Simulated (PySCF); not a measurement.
Gas-phase reaction: 2 BF(OH)₂ + 5 BO ⇌ 3 B₂O₃ + 2 HF + BH₂

Method: PySCF energies plus ideal-gas RRHO corrections (1 bar). † marks an energy on the PBE0/def2-TZVP geometry and frequencies; other levels use their own. MP2 and CCSD(T) freeze the core. 6-31G* has spherical d functions here. Open shells (unrestricted): BO (multiplicity 2), BH₂ (multiplicity 2); the rest are closed-shell singlets. B3LYP is the form with VWN-RPA correlation. BF(OH)₂: computed as isolated molecules; such fragments, hydroxides, amides, oligomers or adducts are transient or little studied in the gas. MP2 isn't extrapolated to the basis-set limit. CCSD(T) isn't extrapolated to the basis-set limit.

```tsv
level	ΔH°(298 K), kJ
B3LYP/6-31G*	…
B3LYP/def2-TZVP†	-714
BLYP/def2-TZVP†	-711
CCSD(T)/def2-TZVPP†	…
HF/6-31G*	-506
HF/def2-TZVP†	…
M06-2X/def2-TZVP†	-663
MP2/def2-TZVPP†	…
r2SCAN/def2-TZVP†	-624
ωB97M-V/def2-TZVP†	-725
```

What belongs in the gaps?


- B3LYP/6-31G*, ΔH°(298 K), kJ: -703
- CCSD(T)/def2-TZVPP†, ΔH°(298 K), kJ: -649
- HF/def2-TZVP†, ΔH°(298 K), kJ: -501
- MP2/def2-TZVPP†, ΔH°(298 K), kJ: -683
